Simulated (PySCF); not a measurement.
Gas-phase reaction: 3 WOCl4 + 2 O3 = 3 WO3 + 6 Cl2

Energies from PySCF (xtb for GFN2), thermal terms from the rigid-rotor harmonic-oscillator model, ideal gas at 1 bar. † marks an energy on the PBE0/def2-TZVP geometry and frequencies; other levels use their own. MP2 and CCSD(T) freeze the core. All species are closed-shell singlets. B3LYP is the form with VWN-RPA correlation. W: scalar-relativistic def2 core potential, no spin-orbit coupling. MP2 isn't extrapolated to the basis-set limit; its ΔH°(298 K) is 669.7 kJ in def2-SVP and 633.5 kJ in def2-TZVPP. CCSD(T) isn't extrapolated to the basis-set limit. The harmonic model lacks anharmonicity and excited electronic states, which grow with temperature; levels with a mode under 35 cm⁻¹ are left out. Strong static correlation: O3. Soft modes under 120 cm⁻¹ make the harmonic entropy rough for WOCl4. Warning, large T1 diagnostic: O3, WO3, WOCl4 (CCSD(T)/def2-SVP†).

```
level               ΔE electronic, kJ  ΔH°(298 K), kJ  ΔS°(298 K), J/K  ΔG°(600 K), kJ
------------------  -----------------  --------------  ---------------  --------------
B3LYP/def2-TZVP†                  512             495              560             163
CCSD(T)/def2-SVP†                 660             643              560             311
GFN2-xTB                         1157            1129              567             791
MP2/def2-SVP†                     687             670              560             338
PBE/def2-SVP                      778             762              554             434
PBE0/def2-QZVP†                   605             587              560             255
PBE0/def2-TZVP                    628             610              560             279
r2SCAN/def2-TZVP†                 727             710              560             378
ωB97M-V/def2-TZVP†                607             590              560             258
ωB97X-V/def2-TZVP†                625             607              560             275
```
ΔH° is lowest at B3LYP/def2-TZVP† and highest at GFN2-xTB. No reference value is set beside these.
